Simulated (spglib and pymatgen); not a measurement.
Space group P-62m (No. 189); a = 7.6774 Å, b = 7.6774 Å, c = 4.1341 Å, α = 90.00°, β = 90.00°, γ = 120.00°

```csv
atom,site,symmetry,x,y,z
Sm,3f,m2m,0.0000,0.5863,0.0000
Mg,3g,m2m,0.7574,0.7574,0.5000
Au,2d,-6..,0.3333,0.6667,0.5000
Au,1a,-62m,0.0000,0.0000,0.0000
```

Which lines does a powder of this crystal give with Cu Kα radiation (λ = 1.54184 Å)?

Simulated powder pattern, Cu Kα, λ = 1.54184 Å (kinematic, ideal powder, no thermal factors, no anomalous dispersion; the 30 strongest lines at most, above 1 %, up to 2θ = 90°):

```tsv
2θ (°)	I/Imax (%)	hkl
13.32	5.6	(1 0 -1 0)
23.17	55	(1 1 -2 0)
25.37	29	(1 0 -1 1)
26.82	13	(2 0 -2 0)
31.81	60	(1 1 -2 1)
34.62	100	(2 0 -2 1)
35.73	13	(2 1 -3 0)
40.71	39	(3 0 -3 0)
42.08	38	(2 1 -3 1)
43.80	22	(0002)
47.36	17	(2 2 -4 0)
49.42	11	(3 1 -4 0)
50.12	15	(1 1 -2 2)
52.10	4.3	(2 0 -2 2)
54.49	17	(3 1 -4 1)
57.75	6.5	(2 1 -3 2)
59.98	3.9	(4 0 -4 1)
61.33	23	(3 0 -3 2)
64.19	11	(4 1 -5 0)
65.19	26	(3 2 -5 1)
66.47	13	(2 2 -4 2)
68.14	8.3	(3 1 -4 2)
68.54	5.8	(4 1 -5 1)
72.94	5.5	(1 1 -2 3)
74.54	11	(2 0 -2 3)
75.03	13	(5 0 -5 1)
79.29	6.2	(2 1 -3 3)
79.77	5.4	(4 2 -6 1)
80.96	11	(4 1 -5 2)
88.59	4.5	(3 1 -4 3)
```

Structure: Materials Project mp-1205979, relaxed with DFT. By spglib and pymatgen, symprec 0.01 Å.
